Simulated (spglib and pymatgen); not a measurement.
An unreduced description of a crystal follows.

```yaml
crystal:
  lattice:
    - [-6.82966, -4.40212, 7.68973]
    - [0.00000, -4.40212, 0.00000]
    - [0.00000, 4.40212, 7.68973]
  atoms:
    - { symbol: Al, position: [0.58757, 0.95504, 0.82344] }
    - { symbol: Al, position: [0.87437, 0.75800, 0.41320] }
    - { symbol: Al, position: [0.37437, 0.38144, 0.53664] }
    - { symbol: Al, position: [0.08757, 0.33160, 0.70000] }
    - { symbol: Er, position: [0.26280, 0.22287, 0.26650] }
    - { symbol: Er, position: [0.69914, 0.35019, 0.33016] }
    - { symbol: Er, position: [0.76280, 0.36285, 0.90648] }
    - { symbol: Er, position: [0.19914, 0.49017, 0.97014] }
    - { symbol: Pd, position: [0.96015, 0.26731, 0.50829] }
    - { symbol: Pd, position: [0.46015, 0.52901, 0.26999] }
    - { symbol: Pd, position: [0.00179, 0.18403, 0.96665] }
    - { symbol: Pd, position: [0.50179, 0.44573, 0.72835] }
```

Problem. Find the space group, the conventional cell and the occupied Wyckoff positions.

Solution. Orthorhombic, point group mmm, Pearson symbol oP12; the primitive cell holds 12 atoms. Sites, in one of the equivalent choices of origin:

Space group Pnma (No. 62); a = 6.830 Å, b = 4.402 Å, c = 7.690 Å, α = β = γ = 90.00°

| atom | site | symmetry | x | y | z |
|---|---|---|---|---|---|
| Er | 4c | .m. | 0.0318 | 0.2500 | 0.3200 |
| Al | 4c | .m. | 0.1434 | 0.2500 | 0.9383 |
| Pd | 4c | .m. | 0.2292 | 0.7500 | 0.1191 |

The structure is the DFT-relaxed one (GGA, GGA+U or r2SCAN) of Materials Project entry mp-1102820. Analysis: spglib and pymatgen, 0.01 Å.
